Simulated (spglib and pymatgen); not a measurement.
# TbGe2Ir: a form to analyse

Given:

```cif
data_Ge8Ir4Tb4
_chemical_formula_sum 'Tb4 Ge8 Ir4'
_space_group_name_H-M_alt 'P 1'
_space_group_IT_number 1
_cell_length_a 9.42022
_cell_length_b 9.42022
_cell_length_c 9.42022
_cell_angle_alpha 153.797
_cell_angle_beta 123.968
_cell_angle_gamma 62.873
loop_
_space_group_symop_operation_xyz
  'x, y, z'
loop_
_atom_site_label
_atom_site_type_symbol
_atom_site_fract_x
_atom_site_fract_y
_atom_site_fract_z
_atom_site_occupancy
Tb1 Tb 0.70574 0.20574 0.50000 1
Tb2 Tb 0.29426 0.79426 0.50000 1
Tb3 Tb 0.26192 0.00000 0.26192 1
Tb4 Tb 0.73808 0.00000 0.73808 1
Ge1 Ge 0.04751 0.20100 0.84651 1
Ge2 Ge 0.95249 0.79900 0.15349 1
Ge3 Ge 0.35449 0.20100 0.15349 1
Ge4 Ge 0.64551 0.79900 0.84651 1
Ge5 Ge 0.57692 0.57692 0.00000 1
Ge6 Ge 0.42308 0.42308 0.00000 1
Ge7 Ge 0.92271 0.42271 0.50000 1
Ge8 Ge 0.07729 0.57729 0.50000 1
Ir1 Ir 0.60637 0.35463 0.25174 1
Ir2 Ir 0.39363 0.64537 0.74826 1
Ir3 Ir 0.10289 0.35463 0.74826 1
Ir4 Ir 0.89711 0.64537 0.25174 1
```

Q: Reduce this cell to its standard setting and name the space group.

A: Orthorhombic, point group mmm, Pearson symbol oI32; the primitive cell holds 16 atoms. Sites, in one of the equivalent choices of origin:

Space group Immm (No. 71); a = 4.2707 Å, b = 8.8497 Å, c = 16.0750 Å, α = β = γ = 90.00°

```json
[
 {"atom": "Tb", "site": "4j", "symmetry": "mm2", "x": "0.0000", "y": "0.5000", "z": "0.2057"},
 {"atom": "Tb", "site": "4g", "symmetry": "m2m", "x": "0.0000", "y": "0.2619", "z": "0.0000"},
 {"atom": "Ge", "site": "8l", "symmetry": "m..", "x": "0.0000", "y": "0.1535", "z": "0.2010"},
 {"atom": "Ge", "site": "4i", "symmetry": "mm2", "x": "0.0000", "y": "0.0000", "z": "0.4231"},
 {"atom": "Ge", "site": "4j", "symmetry": "mm2", "x": "0.5000", "y": "0.0000", "z": "0.0773"},
 {"atom": "Ir", "site": "8l", "symmetry": "m..", "x": "0.0000", "y": "0.2517", "z": "0.3546"}
]
```

The structure is the DFT-relaxed one (GGA, GGA+U or r2SCAN) of Materials Project entry mp-18667. Analysis: spglib and pymatgen, 0.01 Å.
